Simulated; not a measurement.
# Bands, cutoff and cost in G0W0 for Si3N4 (I-43d), part 2 of 2

How do accuracy and time trade against each other in G0W0 on Si3N4 (I-43d)?

G0W0 on LDA, plane waves, PAW. Known limits of the many-body steps: not at the basis limit; coarse k mesh.

So far. Step 4 (623 empty bands, screening to 160 eV): Against the run with 4×4×4 mesh, 289 empty bands, screening to 96 eV, the gap moves by +0.18 eV. Step 5 (Changing the k mesh: 2×2×2 mesh, 289 empty bands …): Against the run with 4×4×4 mesh, 289 empty bands, screening to 96 eV, the gap moves by +0.56 eV, while the start moved by +0.51 eV. A band edge is found at another k point on this mesh.

## Step 6: Changing the frequency model: 4×4×4 mesh, 289 empty bands, screening to 96 eV, plasmon pole

A plasmon pole stands in for the full frequency dependence of the screening; this run shows what that costs in accuracy.

The input, input.yaml:

```yaml
crystal:
  lattice:
    - [-3.23735, 3.23735, 3.23735]
    - [3.23735, -3.23735, 3.23735]
    - [3.23735, 3.23735, -3.23735]
  atoms:
    - { symbol: Si, position: [0.25, 0.125, 0.875] }
    - { symbol: Si, position: [0.875, 0.25, 0.125] }
    - { symbol: Si, position: [0.75, 0.375, 0.625] }
    - { symbol: Si, position: [0.625, 0.75, 0.375] }
    - { symbol: Si, position: [0.125, 0.875, 0.25] }
    - { symbol: Si, position: [0.375, 0.625, 0.75] }
    - { symbol: "N", position: [0.5628, 0.5628, 0.5628] }
    - { symbol: "N", position: [0.4372, 0.5, 0.0] }
    - { symbol: "N", position: [0.5, 0.0, 0.9372] }
    - { symbol: "N", position: [0.0, 0.4372, 0.5] }
    - { symbol: "N", position: [0.9372, 0.5, 0.0] }
    - { symbol: "N", position: [0.0628, 0.0628, 0.0628] }
    - { symbol: "N", position: [0.0, 0.9372, 0.5] }
    - { symbol: "N", position: [0.5, 0.0, 0.4372] }
kpoints:
  mp_grid: { grid: [4, 4, 4] }
hamiltonian:
  xc: lda
scf:
  occupations: { method: fixed }
gw:
  n_empty_bands: 289
  ecut_chi: 96
  qp_bands: [v4, c4]
  qp_kpoints: band_edges
  screening: { model: godby_needs }
```

Launch:

```console
dft run input.yaml --threads 3 --pin off --max-ram 92160MiB --backend cuda --events-out ev --progress --plain --runs-dir out --devices 1 --max-vram 13GiB
```

Numbers of over 12 decimals in the logs are rounded to 6 here.

What it wrote:

```text
GPUs: using 1 of 1 available (devices: 1).
[...]
GPU FFT provider: cuFFT
GPU libraries: cuBLAS 13.8.2, cuFFT 12.4.0, cuSOLVER 12.3.4
Crystal: 14 atoms, lattice volume = 135.715 Å³
Basis set: ecut = 420 eV, 2659 PW (Γ)
Bands: 46, of which v1, the nominal top of the filled ones, is band 32 counted from 1 (31 counted from 0)
Symmetry: 24 space group operations
[...]
k-points: 8 of 64 (time reversal used)
[...]
0    36     13.6164    -8.8396    -4.3340   -14.3851  0.8295    14.8347    14.8281  root
[...]
7    33     14.2965    -6.8548    -4.5609   -12.5598  0.8344    15.4469    15.4406  root
     7    34     14.2965    -6.8548    -4.5609   -12.5598  0.8344    15.4469    15.4406  root
     7    35     14.2965    -6.8548    -4.5609   -12.5598  0.8344    15.4469    15.4406  root
     7    36     14.2965    -6.8548    -4.5609   -12.5598  0.8344    15.4469    15.4406  root
[key lines of the parts left out:]
SCF converged after 6 iterations
Free energy (F): -6659.503748 eV
Fermi energy:    9.041826 eV
```

The job ended after 29 s (1 × NVIDIA H100 80GB HBM3 (shared by 6 runs) with 3 threads of AMD EPYC 7R13 (Zen 3), shared host; peak memory 1.8 GiB).

Numbers from this step:

```
bands summed                                 : 321
plasmon-pole fit frequency                   : 25.50 eV
RPA ε∞ on this mesh (eigenvalues)            : 4.559, 4.559, 4.559
plane waves in the screening matrix          : 321
G0W0 gap on the mesh                         : 5.391 eV
k of the valence top                         : 0, 0, -0.5
k of the conduction bottom                   : 0.25, 0.25, -0.25
starting gap on the mesh                     : 3.949 eV
least direct G0W0 gap on the computed points : 5.652 eV
```

Against the run with 4×4×4 mesh, 289 empty bands, screening to 96 eV, the gap moves by −0.03 eV.

## Step 7: Changing the files: 4×4×4 mesh, 289 empty bands, screening to 96 eV, hard PAW files

Other atomic data (hard PAW) test the pseudisation: the cutoff goes from 420 to 870 eV, with the same valence electrons.

Edit input.yaml of step 6 so:

```diff
@@ -24,2 +24,3 @@
   xc: lda
+  pseudopotentials: { kind: paw, source: dft }
 scf:
@@ -31,2 +32,2 @@
   qp_kpoints: band_edges
-  screening: { model: godby_needs }
+  screening: { model: contour_deformation }
```

What it wrote:

```text
GPUs: using 1 of 1 available (devices: 1).
[...]
GPU FFT provider: cuFFT
GPU libraries: cuBLAS 13.8.2, cuFFT 12.4.0, cuSOLVER 12.3.4
Crystal: 14 atoms, lattice volume = 135.715 Å³
Basis set: ecut = 870 eV, 7935 PW (Γ)
Bands: 46, of which v1, the nominal top of the filled ones, is band 32 counted from 1 (31 counted from 0)
Symmetry: 24 space group operations
[...]
k-points: 8 of 64 (time reversal used)
[...]
0    36     13.6184    -8.7813    -4.3647   -14.3470  0.8229    14.8293    14.8193  root
[...]
7    33     14.2970    -6.7939    -4.5998   -12.5239  0.8263    15.4370    15.4273  root
     7    34     14.2970    -6.7939    -4.5998   -12.5239  0.8263    15.4370    15.4273  root
     7    35     14.2970    -6.7939    -4.5998   -12.5239  0.8263    15.4370    15.4273  root
     7    36     14.2970    -6.7939    -4.5998   -12.5239  0.8263    15.4370    15.4273  root
[key lines of the parts left out:]
SCF converged after 8 iterations
Free energy (F): -6659.128265 eV
Fermi energy:    9.046729 eV
```

Elapsed: 23 s, on 1 × NVIDIA H100 80GB HBM3 (shared by 6 runs) with 3 threads; peak memory 1.8 GiB; 28 s of CPU time.

Numbers from this step:

```yaml
bands_summed: 321
rpa_eps_infinity_on_this_mesh_eigenvalues: 4.557, 4.557, 4.557
plane_waves_in_the_screening_matrix: 321
g0w0_gap_on_the_mesh: 5.415 eV
k_of_the_valence_top: 0, 0, -0.5
k_of_the_conduction_bottom: 0.25, 0.25, -0.25
starting_gap_on_the_mesh: 3.942 eV
least_direct_g0w0_gap_on_the_computed_points: 5.681 eV
```

Against the run with 4×4×4 mesh, 289 empty bands, screening to 96 eV, the gap moves by −0.002 eV.

## Step 8: Convergence and cost

Times are wall times on 1 × NVIDIA H100 80GB HBM3 (shared by 6 runs) with 3 threads of AMD EPYC 7R13 (Zen 3), shared host, good to a factor of about two.

| mesh | files | frequency | bands summed | cutoff (eV) | start (eV) | G0W0 (eV) | time | host memory (GiB) |
| --- | --- | --- | --- | --- | --- | --- | --- | --- |
| 4×4×4 | default PAW | contour deformation | 134 | 48 | 3.949 | 5.299 | 13 s | 1.1 |
| 4×4×4 | default PAW | contour deformation | 321 | 96 | 3.949 | 5.416 | 22 s | 1.4 |
| 4×4×4 | default PAW | contour deformation | 655 | 160 | 3.949 | 5.598 | 41 s | 2.0 |
| 2×2×2 | default PAW | contour deformation | 321 | 96 | 4.461 | 5.980 | 9.3 s | 1.1 |
| 4×4×4 | default PAW | plasmon pole | 321 | 96 | 3.949 | 5.391 | 29 s | 1.8 |
| 4×4×4 | hard PAW | contour deformation | 321 | 96 | 3.942 | 5.415 | 23 s | 1.8 |

How the two edges are built up, in eV (the quasiparticle level is the starting level plus Σx plus Σc less Vxc):

| run | edge | start | Σx | Σc | Vxc | Z | QP |
| --- | --- | --- | --- | --- | --- | --- | --- |
| 134 bands | valence top | 9.04 | -21.80 | 3.91 | -17.94 | 0.80 | 9.09 |
| 134 bands | conduction bottom | 12.99 | -6.77 | -3.96 | -12.13 | 0.84 | 14.39 |
| 321 bands | valence top | 9.04 | -21.80 | 3.44 | -17.94 | 0.79 | 8.62 |
| 321 bands | conduction bottom | 12.99 | -6.77 | -4.32 | -12.13 | 0.83 | 14.03 |
| 655 bands | valence top | 9.04 | -21.80 | 3.12 | -17.94 | 0.78 | 8.30 |
| 655 bands | conduction bottom | 12.99 | -6.77 | -4.45 | -12.13 | 0.83 | 13.90 |

## Step 9: Outcome

```
134 bands, 48 eV                    : 5.299 eV
321 bands, 96 eV                    : 5.416 eV
655 bands, 160 eV                   : 5.598 eV
estimated limit in bands and cutoff : 5.77 eV
mesh and start                      : 4×4×4, LDA
```

In words: A line in one over the bands through the two highest rungs gives 5.77 eV, +0.17 eV from the top rung; the pair below gives 5.50 eV, so the estimate is still climbing. The rungs stand 0.47 eV (134 bands), 0.36 eV (321 bands) and 0.17 eV (655 bands) from it. From 134 to 655 bands the gap moves by +0.30 eV while the time grows 3.2-fold. Σc changes by −0.79 eV at the valence top and −0.49 eV at the conduction bottom, so the levels themselves move more than the gap between them. On the 2×2×2 mesh in place of 4×4×4 the gap differs by +0.56 eV, of which +0.51 eV is already in the start. The plasmon-pole model gives −0.03 eV against contour deformation, 2 % of the correction, and saved no time in this program. Hard PAW files move the gap by −0.002 eV at equal bands and cutoff, −0.01 eV of it in the start. The 4×4×4 mesh misses a band edge: over a band path and the mesh of a run apart the LDA gap is 3.92 eV, so the G0W0 gap over the zone may lie about 0.03 eV below its value on the mesh.

[Paths, hosts, dates, memory and timing lines, banners, echoed tables and standing remarks are left out of the program output.]

[Logs are printed without paths, hosts, clocks, repeated set-up lines and the standing remarks that a program may print on its own settings, such as how far it seeks lower states.]

[Runs of the session that timed out or met a known fault of the program may be left out.]

[Cells called generated may have been cut or substituted from an entry of the Crystallography Open Database or the Materials Project.]

[Hosts, paths, dates, database ids (printed as entryN), source tags and the programs' standing remarks are cut or masked in the printed files.]
